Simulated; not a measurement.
# Ni/C/Ni: conductance against the thickness of the layer, part 3 of 9

How fast does the current through Ni/C/Ni fall with each added layer? Both electrodes are Ni fcc(111); the barrier is C diamond(111) (whole bilayers). In the first transport cell, after relaxation, the nearest pair of electrode and barrier is Ni–C at 1.96 Å, along the normal, at the lower face and Ni–C at 1.96 Å, along the normal, at the upper one. All share a net of side 2.524 Å, which strains the lower electrode by +1.4 % and the barrier by +0.0 %, against typed lattice constants near PBE's. The first steps treat the bulk electrodes alone.

PBE DFT, plane waves, PAW files (the session's first sound run).

So far. Step 3 (Relaxing the interfaces): The largest force component on a free atom ends at 0.0029 eV/Å. The work functions of the outer faces are 5.01 and 5.00 eV.

## 4. T(E) of the junction

This step: PBE DFT, plane waves, PAW files; ballistic transmission by layer matching between semi-infinite leads.

System of this step: Ni/C/Ni. The cell holds 28 atoms: 20 Ni and 8 C. Its edges and angles: a = 2.524 Å, b = 2.524 Å, c = 60.926 Å, α = 90.0°, β = 90.0°, γ = 120.0°. Regions: left electrode, 10 atoms (10 Ni); barrier, 8 atoms (8 C); right electrode, 10 atoms (10 Ni). Vacuum lies along c.

The relaxed core is set between ideal electrode layers (this cell holds 8 atomic planes between the electrodes; where that differs from the relaxed slab, whole periods were copied in or cut out without a new relaxation), which the solver continues as semi-infinite leads. A wide energy window on a coarse mesh (18×18) shows where the Fermi level lies against the barrier's bands; the projected density of states shows how far the metals' states reach in.

input.yaml reads:

```yaml
crystal:
  lattice:
    - [2.524, 0.0, 0.0]
    - [-1.262, 2.1858481192, 0.0]
    - [0.0, 0.0, 60.9255254613]
  atoms:
    - { symbol: Ni, position: [0.0, 0.0, 0.1148943722], spin: 0.7 }
    - { symbol: Ni, position: [0.33333333, 0.66666667, 0.1479884598], spin: 0.7 }
    - { symbol: Ni, position: [0.66666667, 0.33333333, 0.1810825474], spin: 0.7 }
    - { symbol: Ni, position: [0.0, 0.0, 0.214176635], spin: 0.7 }
    - { symbol: Ni, position: [0.33333333, 0.66666667, 0.2472707226], spin: 0.7 }
    - { symbol: Ni, position: [0.66666667, 0.33333333, 0.2803648102], spin: 0.7 }
    - { symbol: Ni, position: [0.0, 0.0, 0.3134588978], spin: 0.7 }
    - { symbol: Ni, position: [0.33333333, 0.66666667, 0.3465529854], spin: 0.7 }
    - { symbol: Ni, position: [0.66666667, 0.33333333, 0.379647073], spin: 0.7 }
    - { symbol: Ni, position: [0.0, 0.0, 0.4130385454], spin: 0.7 }
    - { symbol: C, position: [0.0, 0.0, 0.4452565968] }
    - { symbol: C, position: [0.33333333, 0.66666667, 0.4528287072] }
    - { symbol: C, position: [0.33333333, 0.66666667, 0.4789511406] }
    - { symbol: C, position: [0.66666667, 0.33333333, 0.4871661354] }
    - { symbol: C, position: [0.66666667, 0.33333333, 0.5128343645] }
    - { symbol: C, position: [0.0, 0.0, 0.5210493605] }
    - { symbol: C, position: [0.0, 0.0, 0.5471717633] }
    - { symbol: C, position: [0.33333333, 0.66666667, 0.554743907] }
    - { symbol: Ni, position: [0.33333333, 0.66666667, 0.5869618967], spin: 0.7 }
    - { symbol: Ni, position: [0.66666667, 0.33333333, 0.620352927], spin: 0.7 }
    - { symbol: Ni, position: [0.0, 0.0, 0.6534470146], spin: 0.7 }
    - { symbol: Ni, position: [0.33333333, 0.66666667, 0.6865411022], spin: 0.7 }
    - { symbol: Ni, position: [0.66666667, 0.33333333, 0.7196351898], spin: 0.7 }
    - { symbol: Ni, position: [0.0, 0.0, 0.7527292774], spin: 0.7 }
    - { symbol: Ni, position: [0.33333333, 0.66666667, 0.785823365], spin: 0.7 }
    - { symbol: Ni, position: [0.66666667, 0.33333333, 0.8189174526], spin: 0.7 }
    - { symbol: Ni, position: [0.0, 0.0, 0.8520115402], spin: 0.7 }
    - { symbol: Ni, position: [0.33333333, 0.66666667, 0.8851056278], spin: 0.7 }
magnetization:
  spin_polarized: true
kpoints:
  mp_grid: { grid: [12, 12, 1] }
scf:
  occupations: { method: fermi_dirac, width: 0.1 }
  max_iter: 150
hamiltonian:
  xc: pbe
output:
  transmission:
    kmesh: [18, 18]
    e_range: [-2.5, 2.5]
    de: 0.1
    leads: [[4, 5], [23, 24]]
  dos: { projected: true, e_range: [-6, 5], de: 0.05 }
  write_potential: true
  write_density: true
  volumetric_format: npy
  elf: true
```

On the command line:

```bash
> dft run input.yaml --threads 4 --pin off --max-ram 12288MiB --backend cpu --events-out ev --progress --plain --runs-dir out
```

Numbers of over 12 decimals in the logs are rounded to 6 here.

What it wrote:

```text
Warning: the atoms were moved onto the symmetric positions of the space group found under crystal.symmetry.tolerance 1.0e-5 (fractional; no operation is sought that the atoms, as they stand in a round, miss by more than twice it, and no atom is moved by as much as it), and the run uses the moved positions. Before a round's move an operation carried an atom to 2.02e-5 Å from where it should land, the largest such dist [...]
[...]
Crystal: 28 atoms, lattice volume = 336.131 Å³
Basis set: ecut = 420 eV, 6653 PW (Γ)
Bands: 244, of which v1, the nominal top of the filled ones, is band 196 counted from 1 (195 counted from 0)
Symmetry: 12 space group operations
[...]
k-points: 19 of 144
[...]
Starting moments: Σ|m| = 14 μB on 20 of 28 sites
[...]
SCF iter   1: F=—  HF=-118785.323169 eV  |F-HF|=—  |Δ(HF+E_count)|=         —  Δρ=6.81e-2 (↑3.34e-2 ↓6.81e-2)  dr2=7.59e1  dr2_m=3.64e0  M=16.586 μB ∫|m|=17.503 μB  β_m=0.30  ethr=3.10e-3  ⟨swp⟩=6.1  Hψ=34764  notcnv=0  defer=274
[...]
SCF iter  19: F=-118798.071984 eV  HF=-118798.071984 eV  |F-HF|=4.08e-8  |Δ(HF+E_count)|=   1.86e-9  Δρ=1.91e-6 (↑6.38e-7 ↓1.91e-6)  dr2=4.35e-8  dr2_m=1.69e-9  M=11.757 μB ∫|m|=13.545 μB  ethr=1.67e-11  ⟨swp⟩=10.6  Hψ=39876  notcnv=0
SCF 1 converged in 19 iterations: F = -118798.071984 eV  dr2 = 4.35e-8
[...]
transmission: 418 of 4144 steps passed
transmission: 830 of 4144 steps passed
[...]
transmission: 4144 of 4144 steps passed
WARN: The output density's exchange-correlation potential varies sharply where the density is thin. Do not read a vacuum level from v_tot or v_xc, or from such a field of the output density. On a cell that repeats whose density bears no net charge and no dipole along the vacuum's axis use v_es (v_loc + v_h of the components); under efield.dipole_correction with no amplitude use v_es + v_field, which holds any externa [...]
SCF converged after 19 iterations
Magnetization: 11.7568 μB (201.8784 up, 190.1216 down)
Absolute magnetization: 13.5595 μB (∫|ρ↑−ρ↓|, with the PAW one-centre terms)
[...]
Per-site moments (μB) at R_I (Å): [(0.735812, 1.026196), (0.736159, 1.026196), (0.691126, 1.026196), (0.687366, 1.026196), (0.688412, 1.026196), (0.689080, 1.026196), (0.687278, 1.026196), (0.687364, 1.026196), (0.552282, 1.026196), (0.112624, 0.809696), (-0.00867616, 0.630512), (6.216719891668238e-6, 0.630512), (-0.00141139, 0.635575), (-0.000386824, 0.635575), (-0.000386824, 0.635575), (-0.00141139, 0.635575), (6.216719889711571e-6, 0.630512), (-0.00867616, 0.630512), (0.112624, 0.809696), (0.552282, 1.026196), (0.687364, 1.026196), (0.687278, 1.026196), (0.689080, 1.026196), (0.688412, 1.026196), (0.687366, 1.026196), (0.691126, 1.026196), (0.736159, 1.026196), (0.735812, 1.026196)]
Free energy (F): -118798.071984 eV
[...]
Internal energy: -118796.972276 eV  (E = F + TS)
E sigma→0 (E₀):  -118797.522130 eV
Entropy (-TS):   -1.099707 eV (-39.275 meV/atom)
Fermi energy:    12.496495 eV
[...]
--- Band table (eV; the first three rows and the last of 38) ---
  k-point 0 ↑: bands = [... 192 lower, 11.5066, 11.5066, 11.5671, 11.5671, 11.6436, 11.6436, 11.7129, 11.7169, ... 44 higher]
  k-point 1 ↑: bands = [... 192 lower, 11.3866, 11.4106, 11.4652, 11.5000, 11.5032, 11.5554, 11.6354, 11.6584, ... 44 higher]
  k-point 2 ↑: bands = [... 192 lower, 11.4314, 11.4378, 11.5158, 11.5280, 11.5468, 11.6381, 11.6466, 11.6774, ... 44 higher]
  k-point 18 ↓: bands = [... 192 lower, 12.6273, 12.6313, 12.6313, 13.3160, 13.3160, 17.2230, 17.2230, 17.2310, ... 44 higher]
--- Transmission ---
  basis      : 55 plane waves across, 56 finite elements along
  points     : 37, standing for a mesh of 18 x 18
  energies   : 51 from -2.500000 to 2.500000 eV about the Fermi level, 0.100000 eV apart; the leads are filled to 0.000000 eV, and channels, transmission and decay are at 0.000000 eV
  crystal 0  : Ni1, at the sites [4, 5], period 2.0163 Å, over 18.15 Å; its Hamiltonian steps by up to 6.2 meV
    offset         : up to 0.0000 Å between an atom of the period and one for which it stands
    channels       : 6.203704e-1 up, 1.672840e0 down
    conductance    : none, the energies end too early or step too widely for 300 K: set another output.transmission.e_range or a lower de, or, where they end at an eighth of basis.ecutwfc, a higher one
    slowest decay  : 0.0590 /Å at (0.4444, 0.0556)
[...]
channels       : 6.203704e-1 up, 1.672840e0 down
[...]
slowest decay  : 0.0588 /Å at (0.4444, 0.0556)
  junction   : crystal 0 to crystal 1, 15.38 to 44.16 Å
    transmission   : 1.125205e-1 up, 9.680272e-2 down
[...]
```

Run time: 3.9 min. Hardware: 4 threads of Arm Neoverse V2, shared host; peak memory 4.1 GiB; 15 min of CPU time.

This step gave:

- free energy: -118798.0720 eV
- Fermi energy: 12.50 eV
- magnetization: 11.76 μB
- absolute magnetization: 13.56 μB
- level to which the leads are filled: 0 eV from the Fermi level
- transmission at the Fermi level, spin up: 0.1125
- transmission at the Fermi level, spin down: 0.09680
- potential step in the lower lead: 6.2 meV
- potential step in the upper lead: 1.6 meV

Each spin. The transmission, zone mean by energy, zero at the Fermi level:

```
energy (eV)  transmission, up  transmission, down
      -2.50             0.304               0.470
      -2.30             0.307               0.334
      -2.20             0.253               0.193
      -2.00             0.117               0.166
      -1.80             0.213               0.255
      -1.60             0.206               0.226
      -1.50             0.219               0.274
      -1.40             0.245               0.152
      -1.30             0.190               0.176
      -1.10             0.211               0.139
      -0.90             0.270               0.195
      -0.80             0.214               0.261
      -0.60             0.162               0.131
      -0.40             0.118               0.120
      -0.30             0.108               0.117
      -0.10             0.126               0.105
       0.00             0.113              0.0968
       0.10            0.0916              0.0892
       0.30            0.0771              0.0677
       0.40             0.127              0.0607
       0.60            0.0540              0.0584
       0.80            0.0515              0.0458
       0.90            0.0407              0.0292
       1.10            0.0223              0.0193
       1.30            0.0119              0.0117
       1.50           0.00700             0.00654
       1.60           0.00563             0.00514
       1.80           0.00348             0.00336
       2.00           0.00211             0.00244
       2.20           0.00169             0.00175
       2.30           0.00170             0.00169
       2.50           0.00123             0.00240
```

Each spin. Open channels, zone mean against energy, zero at the Fermi level:

```
energy (eV)  lower lead, up  upper lead, up  lower lead, down  upper lead, down
      -2.50            1.65            1.65             0.972             0.972
      -2.30            1.59            1.59              1.27              1.25
      -2.10            1.38            1.38              1.42              1.42
      -1.90            1.49            1.49              1.55              1.55
      -1.70            1.42            1.42              1.36              1.36
      -1.50            1.73            1.77              1.45              1.49
      -1.30            1.78            1.78              1.40              1.40
      -1.10            1.70            1.70              1.33              1.33
      -0.90            1.70            1.74              1.62              1.62
      -0.70            2.13            2.13              1.57              1.58
      -0.50           0.707           0.707              1.54              1.54
      -0.30           0.586           0.586              1.58              1.58
      -0.10           0.620           0.620              1.56              1.56
       0.00           0.620           0.620              1.67              1.67
       0.10           0.694           0.694              1.85              1.85
       0.30           0.713           0.713              1.19              1.19
       0.50           0.731           0.731             0.620             0.620
       0.70           0.731           0.731             0.694             0.694
       0.90           0.806           0.806             0.694             0.694
       1.10           0.824           0.824             0.731             0.731
       1.30           0.806           0.806             0.806             0.806
       1.50           0.787           0.787             0.806             0.806
       1.70           0.824           0.824             0.787             0.787
       1.90           0.880           0.880             0.787             0.787
       2.10           0.843           0.843             0.824             0.824
       2.30           0.843           0.843             0.889             0.889
       2.50           0.815           0.815             0.852             0.852
```

Transmission over k1 and k2. At 0.0000 eV from the Fermi level, spin up.

Ten even steps from '_' (0.000) to '@' (0.951):
```
____________________________________
____==............==________________
____..______________..______________
____..________________..____________
____..______..::..______..__________
____..____..::====::..____..________
____..____::==##%%##==::____..______
____..____..==%%@@@@%%==..____..____
____==______::##@@__@@##::______==__
______..____..==%%@@@@%%==..____..__
________..____::==##%%##==::____..__
__________..____..::====::..____..__
____________..______..::..______..__
______________..________________..__
________________..______________..__
__________________==............==__
____________________________________
____________________________________
```
Columns: k1 (b1) from -0.5 to 0.444; rows upwards: k2 (b2) from -0.5 to 0.444.

Open channels of the lower lead, spin up over k1 and k2. At 0.0000 eV from the Fermi level, spin up.

Ten even steps from '_' (0.00) to '@' (1.00):
```
__@@@@@@______@@@@@@________________
__@@@@@@@@@@@@@@@@@@@@______________
__@@@@@@@@@@@@@@@@@@@@@@____________
____@@@@@@@@@@@@@@@@@@@@____________
____@@@@@@@@@@@@@@@@@@@@@@__________
____@@@@@@@@@@@@@@@@@@@@@@@@________
__@@@@@@@@@@@@@@@@@@@@@@@@@@@@@@____
__@@@@@@@@@@@@@@@@@@@@@@@@@@@@@@@@__
@@@@@@@@@@@@@@@@@@__@@@@@@@@@@@@@@@@
____@@@@@@@@@@@@@@@@@@@@@@@@@@@@@@@@
______@@@@@@@@@@@@@@@@@@@@@@@@@@@@@@
__________@@@@@@@@@@@@@@@@@@@@@@@@__
____________@@@@@@@@@@@@@@@@@@@@@@__
______________@@@@@@@@@@@@@@@@@@@@__
______________@@@@@@@@@@@@@@@@@@@@@@
________________@@@@@@@@@@@@@@@@@@@@
__________________@@@@@@______@@@@@@
@@________________@@________________
```
Columns: k1 (b1) from -0.5 to 0.444; rows upwards: k2 (b2) from -0.5 to 0.444.

Transmission over k1 and k2. At 0.0000 eV from the Fermi level, spin dn; zeros and values more than six decades under the largest are shown at that floor.

log10 of the mean of each cell. Values, 12 rows by 16 columns:
```
-2.9 -1.9 -1.8 -2.6 -2.5 -2.6 -2.4 -2.2 -1.7 -2.6 -4.0 -3.7 -3.8 -3.9 -3.6 -4.1
-3.3 -2.2 -1.7 -1.6 -1.6 -1.5 -1.5 -1.6 -1.4 -2.5 -4.0 -3.7 -3.7 -3.7 -3.6 -3.7
-4.0 -2.6 -1.7 -1.4 -1.3 -1.0 -0.9 -1.0 -1.4 -1.5 -1.8 -2.8 -4.3 -3.9 -3.6 -4.1
-4.2 -2.8 -1.7 -1.3 -1.0 -0.7 -0.4 -0.4 -0.7 -0.9 -1.3 -1.7 -2.7 -4.1 -3.6 -3.8
-3.2 -2.3 -1.7 -1.3 -0.8 -0.4 -0.1  0.0 -0.1 -0.2 -0.6 -1.1 -1.5 -2.2 -2.6 -3.3
-2.4 -1.8 -1.4 -1.4 -1.1 -0.6 -0.1 -0.1 -0.5 -0.1 -0.3 -0.8 -1.3 -1.6 -1.4 -2.0
-3.6 -2.8 -2.3 -1.9 -1.4 -1.0 -0.4 -0.1 -0.1 -0.1 -0.1 -0.4 -0.9 -1.4 -1.9 -2.2
-4.0 -3.9 -3.9 -2.7 -1.9 -1.4 -0.9 -0.6 -0.3 -0.2 -0.3 -0.5 -0.9 -1.3 -1.8 -3.0
-4.0 -3.7 -3.5 -3.9 -4.2 -2.5 -1.6 -1.4 -1.2 -0.8 -0.7 -1.0 -1.3 -1.4 -1.8 -3.0
-4.1 -3.9 -3.8 -3.8 -3.9 -4.1 -2.5 -1.9 -1.5 -1.4 -1.3 -1.3 -1.4 -1.5 -1.9 -3.2
-3.7 -3.8 -3.5 -3.9 -3.6 -3.6 -3.9 -2.2 -1.4 -2.3 -2.1 -2.3 -2.2 -2.4 -1.5 -1.9
-2.5 -3.7 -3.8 -4.1 -4.0 -4.0 -3.9 -3.5 -2.2 -2.6 -3.9 -4.2 -4.1 -4.2 -2.6 -2.5
```
Columns: k1 (b1) from -0.5 to 0.444; rows upwards: k2 (b2) from -0.5 to 0.444.

Open channels of the lower lead, spin down over k1 and k2. At 0.0000 eV from the Fermi level, spin dn.

Ten even steps from '0' (0.00) to '9' (4.00):
```
555222225550222220
259257752952252252
222555555522222722
225555555555222222
227555555555722252
227555555555572222
225555555555555220
552555555555555255
559555555555555595
555255555555555525
202255555555555552
222227555555555572
225222755555555572
222222255555555552
222722222555555522
225225225925775295
502222205552222255
552222225552222225
```
Columns: k1 (b1) from -0.5 to 0.444; rows upwards: k2 (b2) from -0.5 to 0.444.

Projected DOS an atom over height of the atomic layer and energy from the Fermi level. Layers: Ni Ni Ni Ni Ni Ni Ni Ni Ni Ni C C C C C C C C Ni Ni Ni Ni Ni Ni Ni Ni Ni Ni; projections on atoms miss part of the total, and the computed bands can run out at the top of the range; a column is the mean of 2 neighbouring layers, the last of those left over.

Ten even steps from '0' (0.01 states/eV) to '9' (3.21 states/eV), each cell a mean:
```
00000000000000
00000000000000
00000000000000
00000000000000
00000000000000
00000000000000
00000000000000
00000000000000
11111000011111
44443000034444
54445000054445
99999000099999
97788000088779
87779000097778
77787000078777
56665000056665
45555000055554
34444000044443
22222000022222
11111111111111
00000111100000
00000000000000
```
Columns: height of the atomic layer (Å) from 8.01 to 52.9 (not evenly spaced); rows upwards: energy from the Fermi level (eV) from -6 to 5.

Spin density in the ca plane at fractional y = 0.667, with atoms of Ni and C within 0.2 Å of it.

Ten even steps from '0' (0.0 e/Å³) to '9' (1.7 e/Å³), each cell a mean:
```
00000000000000000000000000000000000000000000
00000000000000000000000000000000000000000000
00000000000000000000000000000000000000000000
00000000000000000000000000000000000000000210
00000000000000000000000011000000000000002961
00000000000000000000000011000000000000003961
00000000000000000000000000000000000000000210
00000000000000000000000000000000000000000000
```
Columns run along c (16.0 Å, from fractional 0.44 to 0.70 of the cell), rows up along a (2.5 Å). Atoms in or near the plane, at fractional coordinates: C at (0.45, 0.33), C at (0.48, 0.33), C at (0.55, 0.33), Ni at (0.59, 0.33), Ni at (0.69, 0.33).

Electrostatic potential energy in the ca plane at fractional y = 0.667, with atoms of Ni and C within 0.2 Å of it. With pseudopotentials it is smooth inside the atoms' cores, unlike the true potential.

Ten even steps from '0' (-57 eV) to '9' (14 eV), each cell a mean:
```
88999998899887899889999999999767998668999999
88999998899887899889999999999767998668999999
98899988899988999988999877899878999888998779
96468744899999999964589522599999999999984236
83027501699999999830278300389999999999972004
82027501699999999830278300389999999999972004
96468744899999999964589522589999999999984236
98889988899998999988899866899888999888998678
```
Columns run along c (16.0 Å, from fractional 0.44 to 0.70 of the cell; values clipped at the 3rd and 97th percentile), rows up along a (2.5 Å). Atoms in or near the plane, at fractional coordinates: C at (0.45, 0.33), C at (0.48, 0.33), C at (0.55, 0.33), Ni at (0.59, 0.33), Ni at (0.69, 0.33).

Valence density in the ca plane at fractional y = 0.667, with atoms of Ni and C within 0.2 Å of it. It is the smooth field of the valence electrons, not physical close to the nuclei.

Ten steps, logarithmic in the rise over the least value, from '0' (0 e/Å³) to '9' (36 e/Å³), each cell a mean:
```
12110012211133211122100011001232111332000110
12110012211133211122100011001232101232000110
12211122210122110122110122100121101121011221
13322233210011000133221467410111000110015763
13333333210000000133322599610000000000027994
13333333210000000133322699610000000000027994
13322233210001000133221467410010000110015763
12211122210122110122110133100111101121012321
```
Columns run along c (16.0 Å, from fractional 0.44 to 0.70 of the cell), rows up along a (2.5 Å). Atoms in or near the plane, at fractional coordinates: C at (0.45, 0.33), C at (0.48, 0.33), C at (0.55, 0.33), Ni at (0.59, 0.33), Ni at (0.69, 0.33).

At the Fermi level the transmission is 0.11 (up) and 0.097 (down), as a zone mean for one spin on this coarse mesh. At the Fermi level the layers of this cell's barrier hold from 0.016 to 0.15 states an eV and atom. In the worse lead the potential repeats within 6.2 meV, which the program lets pass.

[end of part 3 of 9]

[Logs are printed without paths, hosts, clocks, repeated set-up lines and the standing remarks that a program may print on its own settings, such as how far it seeks lower states.]

[Hosts, paths, dates, database ids (printed as entryN), source tags and the programs' standing remarks are cut or masked in the printed files.]
